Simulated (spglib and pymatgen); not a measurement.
A powder of Nb$_{2}$GaCo$_{3}$ is hexagonal.

Simulated powder pattern, Ag Kα, λ = 0.560885 Å (kinematic, ideal powder, no thermal factors, no anomalous dispersion; the 18 strongest lines at most, above 1 %, up to 2θ = 30°):

```json
[
 {"2θ (°)": "13.30", "I/Imax (%)": "47"},
 {"2θ (°)": "14.13", "I/Imax (%)": "92"},
 {"2θ (°)": "15.37", "I/Imax (%)": "10.0"},
 {"2θ (°)": "15.48", "I/Imax (%)": "100"},
 {"2θ (°)": "15.81", "I/Imax (%)": "12"},
 {"2θ (°)": "15.88", "I/Imax (%)": "74"},
 {"2θ (°)": "17.30", "I/Imax (%)": "12"},
 {"2θ (°)": "17.60", "I/Imax (%)": "13"},
 {"2θ (°)": "23.15", "I/Imax (%)": "9.6"},
 {"2θ (°)": "23.64", "I/Imax (%)": "35"},
 {"2θ (°)": "23.82", "I/Imax (%)": "5.1"},
 {"2θ (°)": "24.49", "I/Imax (%)": "25"},
 {"2θ (°)": "25.06", "I/Imax (%)": "6.4"},
 {"2θ (°)": "25.17", "I/Imax (%)": "29"},
 {"2θ (°)": "25.90", "I/Imax (%)": "11"},
 {"2θ (°)": "26.79", "I/Imax (%)": "28"},
 {"2θ (°)": "28.47", "I/Imax (%)": "14"},
 {"2θ (°)": "28.57", "I/Imax (%)": "4.3"}
]
```

What lattice and cell parameters give these lines?

Centring P, a = b = 4.842 Å, c = 8.154 Å, α = β = 90.00°, γ = 120.00°. Lines: 13.30° (1 1 -2 0), 14.13° (1 0 -1 3), 15.37° (2 0 -2 0), 15.48° (1 1 -2 2), 15.81° (0004), 15.88° (2 0 -2 1), 17.30° (2 0 -2 2), 17.60° (1 0 -1 4), 23.15° (3 0 -3 0), 23.64° (2 1 -3 3), 23.82° (0006), 24.49° (3 0 -3 2), 25.06° (1 0 -1 6), 25.17° (2 0 -2 5), 25.90° (2 1 -3 4), 26.79° (2 2 -4 0), 28.47° (2 0 -2 6), 28.57° (2 1 -3 5). The structure behind the pattern has space group P6₃/mmc (No. 194); the lines alone need not fix it.

Structure: Materials Project mp-1220716, relaxed with DFT. Worked out with spglib and pymatgen to 0.01 Å.
